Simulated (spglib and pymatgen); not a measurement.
**BaHo₂S₄: one structure**

```cif
data_Ba4Ho8S16
_chemical_formula_sum 'Ba4 Ho8 S16'
_space_group_name_H-M_alt 'Pnma'
_space_group_IT_number 62
_space_group_name_Hall '-P 2ac 2n'
_cell_length_a 12.27445
_cell_length_b 4.02783
_cell_length_c 14.47674
_cell_angle_alpha 90.000
_cell_angle_beta 90.000
_cell_angle_gamma 90.000
loop_
_atom_site_label
_atom_site_type_symbol
_atom_site_symmetry_multiplicity
_atom_site_Wyckoff_symbol
_atom_site_fract_x
_atom_site_fract_y
_atom_site_fract_z
_atom_site_occupancy
Ba1 Ba 4 c 0.24301 0.75000 0.33857 1
Ho1 Ho 4 c 0.06748 0.75000 0.10865 1
Ho2 Ho 4 c 0.42195 0.25000 0.10189 1
S1 S 4 c 0.20791 0.25000 0.16123 1
S2 S 4 c 0.12305 0.25000 0.47749 1
S3 S 4 c 0.02168 0.25000 0.71703 1
S4 S 4 c 0.41989 0.25000 0.42340 1
```

### Question
Compute the powder pattern for neutron radiation (λ = 1.5401 Å).

### Answer
Simulated powder pattern, neutron, λ = 1.5401 Å (kinematic, ideal powder, no thermal factors, coherent scattering alone; the 30 strongest lines at most, above 1 %, up to 2θ = 90°):

```tsv
2θ (°)	d (Å)	I/Imax (%)	hkl
14.42	6.137	27	(200)
24.57	3.619	53	(004)
24.97	3.562	100	(302)
26.31	3.383	83	(112)
26.44	3.367	41	(210)
29.76	2.999	52	(113)
31.75	2.816	35	(311)
34.06	2.630	33	(114)
36.40	2.465	84	(214)
36.78	2.441	65	(410)
40.11	2.245	45	(206)
44.22	2.046	31	(600)
44.33	2.041	43	(116)
44.73	2.024	78	(414)
44.96	2.014	75	(020)
44.97	2.013	49	(512)
46.24	1.961	50	(216)
51.24	1.781	36	(604)
51.90	1.760	27	(024)
52.11	1.753	53	(322)
61.81	1.499	44	(226)
64.34	1.446	28	(326)
64.90	1.435	33	(620)
70.27	1.338	30	(716)+(128)
70.51	1.334	44	(624)
79.69	1.202	42	(718)
81.97	1.174	30	(10 1 0)+(531)
82.78	1.165	32	(434)
83.67	1.155	30	(2 2 10)
84.02	1.151	43	(1 1 12)
```

Coordinates from mp-1193583 of the Materials Project (computed, not measured). (spglib and pymatgen; tolerance 0.01 Å.)
